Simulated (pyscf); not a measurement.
PySCF, gas phase, ωB97X-D3(BJ)/def2-SVP geometries. Correlated levels are frozen-core, on RHF or UHF. ΔMP2 is the change of the MP2 total energy from the triple- to the quadruple-zeta basis.

Problem. For F–AlH–Cl -> F–Al [singlet] + hydrogen chloride (HCl), a 1,1-elimination (singlet surface; Al–Cl, Al–H broken, Cl–H formed), PBE/def2-TZVP gives ΔE‡ = 254.1 kJ/mol and ΔE = +197.5 kJ/mol (zero: the reactant's lowest minimum found). In which direction and how far do M06-2X/def2-TZVP, ωB97M-D3(BJ)/def2-TZVP, CCSD(T)/def2-TZVPP + ΔMP2(QZVPP) move these?

Solution. M06-2X: ΔE‡ = 300.9 kJ/mol, ΔE = +206.6 kJ/mol; ωB97M-D3(BJ): ΔE‡ = 303.8 kJ/mol, ΔE = +200.3 kJ/mol; CCSD(T): ΔE‡ = 306.8 kJ/mol, ΔE = +209.0 kJ/mol. PBE's barrier lies under all of them, by 46.7 to 52.7 kJ/mol. Its reaction energy lies under all of them, by 2.7 to 11.5 kJ/mol. Low barriers are usual for a GGA, whose delocalisation error favours stretched bonds. One saddle was located; it need not be the lowest between these sides. The CCSD(T) − MP2 part came from the unnamed code, without density fitting, on the same reference.
